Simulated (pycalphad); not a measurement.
Phase fractions of Cr-28Al (at.%)

All values are pycalphad results on the COST 507 light-alloy database (1999) (1 atm), not direct measurements. These are 1990s assessments: newer ones move some temperatures and phases. Phase fractions are per mole of atoms. Diffusion is slow at the low end, where real alloys seldom reach equilibrium.

```
T (°C)  LIQUID  BCC_A2  ALCR2
------  ------  ------  -----
1807     1.000       -      -
1727     0.476   0.524      -
1647     0.010   0.990      -
807          -     [?]      -
727          -   0.766  0.234
647          -   0.636  0.364
567          -   0.554  0.446
487          -   0.497  0.503
407          -     [?]    [?]
327          -   0.418  0.582
247          -   0.390  0.610
```

### Question
Complete the blanks.

### Answer

- 807, BCC_A2: 1.000
- 407, BCC_A2: 0.453
- 407, ALCR2: 0.547

Database names, with the compositions (at.%) that they take in these runs: ALCR2: Cr 67 Al 33. BCC_A2 is bcc.
